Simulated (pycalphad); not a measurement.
Computed with pycalphad from the COST 507 light-alloy database (1999), at 1 atm. The database dates from 1999; later assessments differ in places, in temperatures and in the compounds included. Amounts are mole fractions of atoms. Kinetics are ignored, which matters at the lower temperatures.

Give the equilibrium state of Al-1.556Mg-2.58Cu (wt.%) at 380 K.

FCC_A1, fraction 0.950, with 0.32 Mg, <0.01 Cu wt.%; SPHASE, fraction 0.040, with 17.1 Mg, 44.8 Cu wt.%; TAU, fraction 0.011, with 31.8 Mg, 23.7 Cu wt.%.

Give the equilibrium state of Al-1.556Mg-2.58Cu (wt.%) at 540 K.

FCC_A1, fraction 0.959, with 0.68 Mg, 0.20 Cu wt.%; SPHASE, fraction 0.041, with 17.1 Mg, 44.8 Cu wt.%.

Database names, with the compositions (at.%) that they take in these runs: SPHASE: Al 50 Mg 25 Cu 25; TAU: Al 49 Mg 39 Cu 11. FCC_A1 is fcc.
